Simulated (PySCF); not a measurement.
Gas-phase reaction: CH3NH2 ⇌ CN + 5 H

Energies from PySCF (xtb for GFN2), thermal terms from the rigid-rotor harmonic-oscillator model, ideal gas at 1 bar. † marks an energy on the PBE0/def2-TZVP geometry and frequencies; other levels use their own. 6-31G* has spherical d functions here. Open shells (unrestricted): CN (multiplicity 2), H (multiplicity 2); the rest are closed-shell singlets. GFN2 has no spin-polarisation term. B3LYP is the form with VWN-RPA correlation. The harmonic model lacks anharmonicity and excited electronic states, which grow with temperature; levels with a mode under 35 cm⁻¹ are left out. Internal rotation in CH3NH2 is treated as a harmonic vibration of one conformer, which makes the entropy rough.

```
level               ΔE electronic, kJ  ΔH°(298 K), kJ  ΔS°(298 K), J/K  ΔG°(600 K), kJ
------------------  -----------------  --------------  ---------------  --------------
B3LYP/6-31G*                     1684            1556              536            1225
B3LYP/def2-TZVP†                 1684            1557              536            1226
BLYP/def2-TZVP†                  1626            1499              536            1169
GFN2-xTB                         1900            1779              536            1448
M06-2X/def2-TZVP†                1681            1554              536            1224
PBE/def2-TZVP†                   1639            1512              536            1181
PBE0/def2-QZVP†                  1684            1557              536            1226
PBE0/def2-SVP†                   1678            1551              536            1220
r2SCAN/def2-TZVP†                1668            1541              536            1210
LDA/def2-TZVP†                   1839            1712              536            1381
ωB97M-V/def2-TZVP†               1700            1572              536            1242
```
ΔH° is lowest at BLYP/def2-TZVP† and highest at GFN2-xTB. No reference value is set beside these.
